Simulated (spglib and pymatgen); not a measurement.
## Rb3I2Br in Immm

Space group Immm (No. 71); a = 5.1098 Å, b = 7.2724 Å, c = 15.3932 Å, α = β = γ = 90.00°

```csv
atom,site,symmetry,x,y,z
Rb,4i,mm2,0.0000,0.0000,0.3452
Rb,2a,mmm,0.0000,0.0000,0.0000
I,4j,mm2,0.5000,0.0000,0.1692
Br,2d,mmm,0.0000,0.5000,0.0000
```

The cell is strained by +3 % along [100]; perpendicular directions and fractional coordinates are kept.

Which space group has the crystal after this change?

Orthorhombic, point group mmm (order 8, from 8), Pearson symbol oI12. Geometry alone; nothing is said of energy. Sites in one of the equivalent settings:

Space group Immm (No. 71); a = 5.263 Å, b = 7.272 Å, c = 15.393 Å, α = β = γ = 90.00°

```
atom  site  symmetry       x       y       z
----  ----  --------  ------  ------  ------
Rb      4i       mm2  0.0000  0.0000  0.3452
Rb      2a       mmm  0.0000  0.0000  0.0000
I       4j       mm2  0.5000  0.0000  0.1692
Br      2d       mmm  0.0000  0.5000  0.0000
```

Coordinates from mp-1219640 of the Materials Project (computed, not measured). Worked out with spglib and pymatgen to 0.01 Å.
